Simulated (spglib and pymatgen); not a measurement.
# BaEr₂ZnO₅ in Pnma

Space group Pnma (No. 62); a = 12.3558 Å, b = 5.7243 Å, c = 7.0965 Å, α = β = γ = 90.00°

```
atom  site  symmetry       x       y       z
----  ----  --------  ------  ------  ------
Ba      4c       .m.  0.1017  0.7500  0.0781
Er      4c       .m.  0.0744  0.2500  0.4004
Er      4c       .m.  0.2919  0.2500  0.1193
Zn      4c       .m.  0.1501  0.2500  0.8087
O       4c       .m.  0.1012  0.2500  0.0779
O       8d         1  0.2246  0.0006  0.3603
O       8d         1  0.0662  0.0004  0.6621
```

Task: Generate every atomic position in the conventional cell.

Result: 36 atoms, in fractional coordinates:

| atom | x | y | z |
|---|---|---|---|
| Ba | 0.1017 | 0.7500 | 0.0781 |
| Ba | 0.3983 | 0.2500 | 0.5781 |
| Ba | 0.6017 | 0.7500 | 0.4219 |
| Ba | 0.8983 | 0.2500 | 0.9219 |
| Er | 0.0744 | 0.2500 | 0.4004 |
| Er | 0.4256 | 0.7500 | 0.9004 |
| Er | 0.5744 | 0.2500 | 0.0996 |
| Er | 0.9256 | 0.7500 | 0.5996 |
| Er | 0.2081 | 0.7500 | 0.6193 |
| Er | 0.2919 | 0.2500 | 0.1193 |
| Er | 0.7081 | 0.7500 | 0.8807 |
| Er | 0.7919 | 0.2500 | 0.3807 |
| Zn | 0.1501 | 0.2500 | 0.8087 |
| Zn | 0.3499 | 0.7500 | 0.3087 |
| Zn | 0.6501 | 0.2500 | 0.6913 |
| Zn | 0.8499 | 0.7500 | 0.1913 |
| O | 0.1012 | 0.2500 | 0.0779 |
| O | 0.3988 | 0.7500 | 0.5779 |
| O | 0.6012 | 0.2500 | 0.4221 |
| O | 0.8988 | 0.7500 | 0.9221 |
| O | 0.2246 | 0.0006 | 0.3603 |
| O | 0.2246 | 0.4994 | 0.3603 |
| O | 0.2754 | 0.5006 | 0.8603 |
| O | 0.2754 | 0.9994 | 0.8603 |
| O | 0.7246 | 0.0006 | 0.1397 |
| O | 0.7246 | 0.4994 | 0.1397 |
| O | 0.7754 | 0.5006 | 0.6397 |
| O | 0.7754 | 0.9994 | 0.6397 |
| O | 0.0662 | 0.0004 | 0.6621 |
| O | 0.0662 | 0.4996 | 0.6621 |
| O | 0.4338 | 0.5004 | 0.1621 |
| O | 0.4338 | 0.9996 | 0.1621 |
| O | 0.5662 | 0.0004 | 0.8379 |
| O | 0.5662 | 0.4996 | 0.8379 |
| O | 0.9338 | 0.5004 | 0.3379 |
| O | 0.9338 | 0.9996 | 0.3379 |

Coordinates from mp-6495 of the Materials Project (computed, not measured). (spglib and pymatgen; tolerance 0.01 Å.)
